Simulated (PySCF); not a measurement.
Gas-phase reaction: AlH + 4 NH₂ ⇌ AlH₃.NH₃ + 3 NH

Computed with PySCF (xtb for GFN2) and rigid-rotor harmonic-oscillator thermochemistry at 1 bar. † marks an energy on the PBE0/def2-TZVP geometry and frequencies; other levels use their own. 6-31G* has spherical d functions here. Open shells (unrestricted): NH₂ (multiplicity 2), NH (multiplicity 3); the rest are closed-shell singlets. GFN2 has no spin-polarisation term. B3LYP is the form with VWN-RPA correlation. Adducts (AlH₃.NH₃) have no counterpoise correction, and HF, PBE, BLYP, B3LYP and PBE0 lack dispersion. AlH₃.NH₃: computed as isolated molecules; such fragments, hydroxides, amides, oligomers or adducts are transient or little studied in the gas. The harmonic model lacks anharmonicity and excited electronic states, which grow with temperature; levels with a mode under 35 cm⁻¹ are left out.

ΔH° and ΔS° at 298 K: B3LYP/def2-TZVP† 68 kJ, -153 J/K; GFN2-xTB 146 kJ, -141 J/K; HF/6-31G* -155 kJ, -153 J/K; PBE/def2-SVP 48 kJ, -154 J/K; PBE0/def2-SVP† 15 kJ, -153 J/K; PBE0/def2-TZVP 49 kJ, -153 J/K.

Problem. With the heat capacities included, give log10 K (1 bar) at 600, 1000, 1400, 1800, 2000 K from B3LYP/def2-TZVP†, GFN2-xTB, HF/6-31G*, PBE/def2-SVP, PBE0/def2-SVP†, PBE0/def2-TZVP.

Solution. 
```
T (K)  B3LYP/def2-TZVP†  GFN2-xTB  HF/6-31G*  PBE/def2-SVP  PBE0/def2-SVP†  PBE0/def2-TZVP
-----  ----------------  --------  ---------  ------------  --------------  --------------
600               -13.8     -19.9        5.6         -12.1            -9.3           -12.2
1000              -11.1     -14.5        0.4         -10.1            -8.4           -10.2
1400               -9.8     -12.0       -1.6          -9.1            -7.9            -9.1
1800               -9.0     -10.5       -2.6          -8.4            -7.5            -8.5
2000               -8.7     -10.0       -2.9          -8.2            -7.3            -8.2
```
